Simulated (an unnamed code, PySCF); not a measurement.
CH₂BNO₂, SMILES O=C=NBO.

Coordinates come from a B3LYP-D3(BJ)/def2-SVP optimisation. Other conformers were not sampled.

Vertical ionisation energy (IE) and electron affinity (EA) in eV. Rows of orbital energies are one-electron estimates. Where ΔSCF, EOM or ADC give a negative EA the extra electron is unbound and the value depends on the basis.

```csv
level,IE,EA
"−ε(HOMO), −ε(LUMO), B3LYP/def2-TZVP (PySCF)",[?],[?]
"ΔSCF, PBE0/def2-SVPD (unnamed code), final states of multiplicity 2 and 2",11.30,-1.02
```

Task: What belongs in the gaps? (Estimate from the structure and the level; the computed values follow.)

Result: 
- −ε(HOMO), −ε(LUMO), B3LYP/def2-TZVP (PySCF), IE: 8.64
- −ε(HOMO), −ε(LUMO), B3LYP/def2-TZVP (PySCF), EA: 1.02

Task: What vertical singlet–triplet gap does ΔSCF give with PBE0/def2-SVPD (unnamed code)? (An estimate is asked for; the answer gives what the named calculation found.)

Result: 5.94 eV (triplet above singlet where positive).
